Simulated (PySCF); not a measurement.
Gas-phase reaction: 2 c-Si3H6 + 3 H2 = 6 SiH3

Computed with PySCF and rigid-rotor harmonic-oscillator thermochemistry at 1 bar. † marks an energy on the PBE0/def2-TZVP geometry and frequencies; other levels use their own. MP2 freezes the core. 6-31G* has spherical d functions here. Open shells (unrestricted): SiH3 (multiplicity 2); the rest are closed-shell singlets. B3LYP is the form with VWN-RPA correlation. c-Si3H6: computed as isolated molecules; such fragments, hydroxides, amides, oligomers or adducts are transient or little studied in the gas. MP2 isn't extrapolated to the basis-set limit.

```tsv
level	ΔH°(298 K), kJ
B3LYP/6-31G*	572
B3LYP/def2-TZVP†	…
HF/6-31G*	277
M06-2X/def2-TZVP†	609
MP2/def2-TZVPP†	…
PBE0/def2-TZVP	629
ωB97X-V/def2-TZVP†	…
```

Problem. Some entries are withheld; supply them.

Solution. 
- B3LYP/def2-TZVP†, ΔH°(298 K), kJ: 568
- MP2/def2-TZVPP†, ΔH°(298 K), kJ: 625
- ωB97X-V/def2-TZVP†, ΔH°(298 K), kJ: 665
